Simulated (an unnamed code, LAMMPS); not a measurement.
# Na in place of Li at several sites of glassy 67SiO2-13Li2O-10Na2O-10SrO (mol %) (113 atoms), part 3 of 3

Aim: make Na in place of Li at several sites of glassy 67SiO2-13Li2O-10Na2O-10SrO (mol %) (113 atoms), relax each, and compare their energies.

unnamed code; Kohn-Sham DFT, PBE, PAW (set soft_2), plane waves.

The cell: 26 Si, 10 Li, 8 Na, 4 Sr and 65 O. The quench rate of 25 K/ps is many orders above laboratory rates. The network of bonds at the start is that of the classical potential that made the cell. The Brillouin zone is sampled at Γ only, in a cell whose shortest periodic width is 11 Å.

So far. Step 6 (Na on a site of Li, site Li34): The relaxation converged after 7 steps, 0.487 eV below its start, with a largest force component of 0.048 eV/Å.

### 7. Na on a site of Li, site Li27

The site has 4 bonded neighbours (O4) at 1.98 Å on average. 

input.yaml

```yaml
crystal:
  lattice:
    - [11.47424, 0.0, 0.0]
    - [0.0, 11.47424, 0.0]
    - [0.0, 0.0, 11.47424]
  atoms:
    [... atom lines 1 to 23 left out ...]
    - { symbol: Si, position: [0.73224, 0.49574, 0.43249] }
    - { symbol: Si, position: [0.36387, 0.26049, 0.12841] }
    - { symbol: Si, position: [0.34297, 0.75865, 0.49538] }
    - { symbol: Na, position: [0.84949, 0.29314, 0.58833], spin: 0.6 }
    - { symbol: Li, position: [0.00668, 0.11249, 0.65795] }
    - { symbol: Li, position: [0.5605, 0.6409, 0.58099] }
    - { symbol: Li, position: [0.80254, 0.27023, 0.82436] }
    [... atom lines 31 to 113 left out ...]
magnetization:
  spin_polarized: true
kpoints:
  mp_grid: { grid: [1, 1, 1] }
hamiltonian:
  xc: pbe
scf:
  occupations: { method: fermi_dirac, width: 0.025 }
  lower_state_search: "off"
output:
  forces: true
  eigenvalues: true
relax:
  f_tol: 0.05
  max_steps: 90
```

Launch:

```bash
$ dft run input.yaml --threads 4 --pin off --max-ram 8192MiB --backend cpu --events-out ev --progress --plain --runs-dir out
```

Numbers of over 12 decimals in the logs are rounded to 6 here.

The program printed:

```text
[...]
Crystal: 113 atoms, lattice volume = 1510.678 Å³
Basis set: ecut = 420 eV, 29423 PW (Γ), exchange–correlation on 160×160×160 points (8 copies of the dense FFT grid, shifted against one another)
Bands: 436, of which v1, the nominal top of the filled ones, is band 321 counted from 1 (320 counted from 0)
Symmetry: 1 space group operations
[...]
k-points: 1
[...]
Starting moments: Σ|m| = 3 μB on 5 of 113 sites
[...]
SCF iter   1: F=—  HF=-83012.607244 eV  |F-HF|=—  |Δ(HF+E_count)|=         —  Δρ=5.28e-2 (↑4.70e-2 ↓5.28e-2)  dr2=2.01e2  dr2_m=1.66e0  M=0.000 μB ∫|m|=0.522 μB  β_m=0.30  ethr=3.10e-3  ⟨swp⟩=8.0  Hψ=4593  notcnv=0  defer=158
[...]
SCF iter   3: F=—  HF=-82945.362974 eV  |F-HF|=—  |Δ(HF+E_count)|=    2.29e1  Δρ=1.60e-2 (↑1.60e-2 ↓1.50e-2)  dr2=1.44e1  dr2_m=4.44e-1  M=0.000 μB ∫|m|=0.313 μB  β_m=0.30  ethr=3.10e-3  ⟨swp⟩=3.0  Hψ=1660  notcnv=0  defer=222
[...]
SCF iter   7: F=—  HF=-82941.039152 eV  |F-HF|=—  |Δ(HF+E_count)|=   2.93e-2  Δρ=1.72e-3 (↑1.72e-3 ↓1.71e-3)  dr2=1.12e-2  dr2_m=3.72e-2  M=0.000 μB ∫|m|=0.119 μB  β_m=0.30  ethr=9.81e-6  ⟨swp⟩=3.0  Hψ=1318  notcnv=0  defer=214
[...]
SCF iter  12: F=-82941.064381 eV  HF=-82941.064382 eV  |F-HF|=1.21e-6  |Δ(HF+E_count)|=   1.81e-5  Δρ=9.35e-6 (↑9.16e-6 ↓9.35e-6)  dr2=5.33e-6  dr2_m=1.12e-7  M=0.000 μB ∫|m|=0.000 μB  ethr=5.97e-9  ⟨swp⟩=17.0  Hψ=5831  notcnv=0
[...]
SCF 1 converged in 12 iterations: F = -82941.064381 eV  dr2 = 5.33e-6
[...]
relax step   1: F+E_penalty+E_count = -82941.06438052 eV  Δ(F+E_penalty+E_count) = +0.000e0 eV  max|allowed force component| = 2.848e0 eV/Å  Δτ_max = 0.0000 Å  (12 SCF iters, dr2 threshold 6.25e-5 eV, accepted)
[... from here on, the SCF cycles and remarks between the steps are left out ...]
relax step   2: F+E_penalty+E_count = -82941.51617466 eV  Δ(F+E_penalty+E_count) = -4.518e-1 eV  max|allowed force component| = 1.597e0 eV/Å  Δτ_max = 0.0853 Å  (6 SCF iters, dr2 threshold 1.00e-4 eV, accepted)
relax step   3: F+E_penalty+E_count = -82941.81716420 eV  Δ(F+E_penalty+E_count) = -3.010e-1 eV  max|allowed force component| = 5.366e-1 eV/Å  Δτ_max = 0.2000 Å  (7 SCF iters, dr2 threshold 1.00e-4 eV, accepted)
relax step   4: F+E_penalty+E_count = -82941.91374890 eV  Δ(F+E_penalty+E_count) = -9.658e-2 eV  max|allowed force component| = 4.958e-1 eV/Å  Δτ_max = 0.2000 Å  (7 SCF iters, dr2 threshold 3.25e-5 eV, accepted)
relax step   5: F+E_penalty+E_count = -82941.98503779 eV  Δ(F+E_penalty+E_count) = -7.129e-2 eV  max|allowed force component| = 2.119e-1 eV/Å  Δτ_max = 0.0924 Å  (6 SCF iters, dr2 threshold 2.78e-5 eV, accepted)
relax step   6: F+E_penalty+E_count = -82941.90832636 eV  Δ(F+E_penalty+E_count) = +7.671e-2 eV  max|allowed force component| = 5.043e-1 eV/Å  Δτ_max = 0.2000 Å  (8 SCF iters, dr2 threshold 8.20e-6 eV, rejected (line search))
relax step   7: F+E_penalty+E_count = -82942.04317500 eV  Δ(F+E_penalty+E_count) = -5.814e-2 eV  max|allowed force component| = 1.227e-1 eV/Å  Δτ_max = 0.0961 Å  (10 SCF iters, accepted)
relax step   8: F+E_penalty+E_count = -82942.06001108 eV  Δ(F+E_penalty+E_count) = -1.684e-2 eV  max|allowed force component| = 8.340e-2 eV/Å  Δτ_max = 0.1000 Å  (7 SCF iters, dr2 threshold 2.75e-6 eV, accepted)
relax step   9: F+E_penalty+E_count = -82942.06997876 eV  Δ(F+E_penalty+E_count) = -9.968e-3 eV  max|allowed force component| = 9.163e-2 eV/Å  Δτ_max = 0.0647 Å  (9 SCF iters, accepted)
relax step  10: F+E_penalty+E_count = -82942.07768240 eV  Δ(F+E_penalty+E_count) = -7.704e-3 eV  max|allowed force component| = 7.940e-2 eV/Å  Δτ_max = 0.0604 Å  (6 SCF iters, dr2 threshold 3.88e-6 eV, accepted)
relax step  11: F+E_penalty+E_count = -82942.09287511 eV  Δ(F+E_penalty+E_count) = -1.519e-2 eV  max|allowed force component| = 9.500e-2 eV/Å  Δτ_max = 0.1742 Å  (7 SCF iters, dr2 threshold 4.73e-6 eV, accepted)
relax step  12: F+E_penalty+E_count = -82942.11929180 eV  Δ(F+E_penalty+E_count) = -2.642e-2 eV  max|allowed force component| = 1.338e-1 eV/Å  Δτ_max = 0.1945 Å  (7 SCF iters, dr2 threshold 6.78e-6 eV, accepted)
relax step  13: F+E_penalty+E_count = -82942.15804340 eV  Δ(F+E_penalty+E_count) = -3.875e-2 eV  max|allowed force component| = 1.733e-1 eV/Å  Δτ_max = 0.1941 Å  (6 SCF iters, dr2 threshold 1.79e-5 eV, accepted)
relax step  14: F+E_penalty+E_count = -82942.20221527 eV  Δ(F+E_penalty+E_count) = -4.417e-2 eV  max|allowed force component| = 2.057e-1 eV/Å  Δτ_max = 0.1944 Å  (6 SCF iters, dr2 threshold 3.00e-5 eV, accepted)
relax step  15: F+E_penalty+E_count = -82942.24577641 eV  Δ(F+E_penalty+E_count) = -4.356e-2 eV  max|allowed force component| = 1.815e-1 eV/Å  Δτ_max = 0.1951 Å  (6 SCF iters, dr2 threshold 4.23e-5 eV, accepted)
relax step  16: F+E_penalty+E_count = -82942.28273515 eV  Δ(F+E_penalty+E_count) = -3.696e-2 eV  max|allowed force component| = 2.315e-1 eV/Å  Δτ_max = 0.2000 Å  (6 SCF iters, dr2 threshold 2.56e-5 eV, accepted)
relax step  17: F+E_penalty+E_count = -82942.30341040 eV  Δ(F+E_penalty+E_count) = -2.068e-2 eV  max|allowed force component| = 1.491e-1 eV/Å  Δτ_max = 0.0981 Å  (6 SCF iters, dr2 threshold 4.17e-5 eV, accepted)
relax step  18: F+E_penalty+E_count = -82942.31951366 eV  Δ(F+E_penalty+E_count) = -1.610e-2 eV  max|allowed force component| = 1.292e-1 eV/Å  Δτ_max = 0.0449 Å  (6 SCF iters, dr2 threshold 9.23e-6 eV, accepted)
relax step  19: F+E_penalty+E_count = -82942.33246380 eV  Δ(F+E_penalty+E_count) = -1.295e-2 eV  max|allowed force component| = 1.187e-1 eV/Å  Δτ_max = 0.0466 Å  (6 SCF iters, dr2 threshold 6.92e-6 eV, accepted)
relax step  20: F+E_penalty+E_count = -82942.34106549 eV  Δ(F+E_penalty+E_count) = -8.602e-3 eV  max|allowed force component| = 6.474e-2 eV/Å  Δτ_max = 0.0372 Å  (7 SCF iters, dr2 threshold 1.06e-5 eV, accepted)
relax step  21: F+E_penalty+E_count = -82942.31063951 eV  Δ(F+E_penalty+E_count) = +3.043e-2 eV  max|allowed force component| = 1.707e-1 eV/Å  Δτ_max = 0.1268 Å  (9 SCF iters, rejected (line search))
relax step  22: F+E_penalty+E_count = -82942.34680845 eV  Δ(F+E_penalty+E_count) = -5.743e-3 eV  max|allowed force component| = 2.957e-2 eV/Å  Δτ_max = 0.0463 Å  (9 SCF iters, accepted)
SCF converged after 9 iterations
Magnetization: 0.0000 μB (321.0000 up, 321.0000 down)
Absolute magnetization: 0.0000 μB (∫|ρ↑−ρ↓|, with the PAW one-centre terms)
[...]
Per-site moments (μB) at R_I (Å): [(-6.273641420874903e-10, 0.664190), (5.294913442797585e-10, 0.666867), (2.1866230195810825e-9, 0.663295), (5.756118425429205e-10, 0.660845), (-6.563938586771714e-10, 0.670207), [...]
Free energy (F): -82942.346808 eV
[...]
Internal energy: -82942.346808 eV  (E = F + TS)
E sigma→0 (E₀):  -82942.346808 eV
Fermi energy:    5.484152 eV
[...]
Σ components = -82942.346808   (vs F -82942.346808, Δ=0.00e0)
--- Forces (eV/Å), atoms counted from 1 ---
  atom   1  Si     0.00383832     0.01888066     0.00007719
  atom   2  Si     0.01328457    -0.01435514    -0.00782384
  atom   3  Si     0.02635408     0.00315908     0.00452596
  atom   4  Si     0.00403564    -0.00415977     0.00176740
[...]
atom 113  O      0.00401628    -0.00600800    -0.00230562
  max |Σ_I F_I| component: 2.96e-5 eV/Å
--- Band table (eV) ---
[...]
--- Relaxed structure (22 steps of the walk, 20 accepted, 0 SCFs on fresh bases) ---
  F+E_penalty+E_count = -82942.34680845 eV   max|allowed force component| = 2.957e-2 eV/Å
  atoms:
    - { symbol: Si, position: [0.210891, 0.467638, 0.113630] }
    - { symbol: Si, position: [0.757761, 0.769049, 0.479731] }
    - { symbol: Si, position: [0.064430, 0.256848, 0.815008] }
    - { symbol: Si, position: [0.154343, 0.844865, 0.333303] }
[...]
- { symbol: O, position: [0.406114, 0.811762, 0.899849] }
```

The job ended after 22 min (4 threads of Intel Xeon at 2.70GHz, shared host; peak memory 3.6 GiB).

The relaxation converged after 22 steps, 1.28 eV below its start, with a largest force component of 0.030 eV/Å.

### 8. Na on a site of Li, site Li31

The site has 3 bonded neighbours (O3) at 1.93 Å on average. 

Input and log are left out; they have the form of those shown for this kind of step.

It took 19 min on 4 threads of Intel Xeon at 2.70GHz, shared host; peak memory 3.6 GiB.

The relaxation was stopped at its limit after 14 steps, 1.20 eV below its start, with a largest force component of 0.15 eV/Å.

A closer look about the Na atom, after relaxation: 13 atoms, nearest first, numbered in the order of the input, with positions taken from that point.

| atom | x | y | z | distance (Å) | bonds |
| --- | --- | --- | --- | --- | --- |
| Na31 | 0.00 | 0.00 | 0.00 | 0.00 | 4 |
| O70 | 0.77 | -2.00 | 0.98 | 2.36 | 4 |
| O113 | -1.68 | 0.94 | -1.41 | 2.38 | 3 |
| O92 | -1.65 | 0.74 | 1.55 | 2.39 | 4 |
| O56 | -0.65 | -1.51 | -1.78 | 2.42 | 4 |
| Si22 | -1.52 | -0.31 | -2.38 | 2.84 | 4 |
| O64 | 0.34 | 2.57 | 1.32 | 2.91 | 2 |
| Si23 | -1.29 | 2.29 | 1.55 | 3.05 | 4 |
| Li34 | 1.11 | -2.26 | -1.93 | 3.17 | 4 |
| O67 | 3.05 | -0.55 | 1.26 | 3.34 | 2 |
| Si6 | 2.30 | -2.02 | 1.43 | 3.38 | 4 |
| Sr48 | -1.78 | -1.63 | 2.46 | 3.45 | 7 |
| O110 | 1.18 | 1.95 | -2.70 | 3.53 | 2 |

The column of bonds counts only the pairs O-Si within 2.08 Å, O-Li within 2.58 Å, O-Na within 2.71 Å, O-Sr within 3.05 Å; other neighbours, such as metal atoms beside each other in a compound, aren't counted, and periodic images can show an atom twice.

The largest move is 0.83 Å, by O113.

### 9. The sites compared

All these cells hold the same atoms, so their energies can be compared with no chemical potential.

```csv
site,neighbours,mean distance (Å),atoms within 6 Å,energy over the best site (eV),before relaxation (eV),gain on relaxing (eV)
Li34,O4,2.13,68,0.00,0.00,0.49
Li31 *,O3,1.93,69,0.15,0.86,1.20
Li27,O4,1.98,66,0.37,1.16,1.28
Li32,O3,1.86,66,0.46,1.62,1.64
```

* The relaxation didn't finish, so this cell's energy would fall further, and differences against it can move either way. Neighbours are those of the relaxed host within 2.48 Å (O-Li); other pairs aren't counted.

### 10. What came out

The cheapest site is Li34 (4 neighbours, O4); the dearest, Li32 (3 neighbours, O3), costs 0.46 eV more. By coordination the energies over the best site are 0.15 to 0.46 eV with 3 neighbours and 0.00 to 0.37 eV with 4 neighbours. Li31 hadn't finished relaxing and could end below the best site. Relaxation gains 0.49 to 1.6 eV and leaves the best site the same.

**Limits.** Defects are neutral and interact with their images. The reference ran with fermi-dirac smearing of 0.025 eV, but 4 of the 4 defect cells with fermi-dirac smearing of 0.025 eV, spin polarised. In a disordered cell the relaxation can also rearrange atoms far from the site. In the spin-polarised runs the search for a state of lower energy was switched off. Only 4 of the 10 Li sites were tried; unless symmetry makes the others alike to these, a cheaper one may exist.

The DFT runs together took 67 min of wall time.

[Logs are printed without paths, hosts, clocks, repeated set-up lines and the standing remarks that a program may print on its own settings, such as how far it seeks lower states.]

[Hosts, paths, dates, database ids (printed as entryN), source tags and the programs' standing remarks are cut or masked in the printed files.]
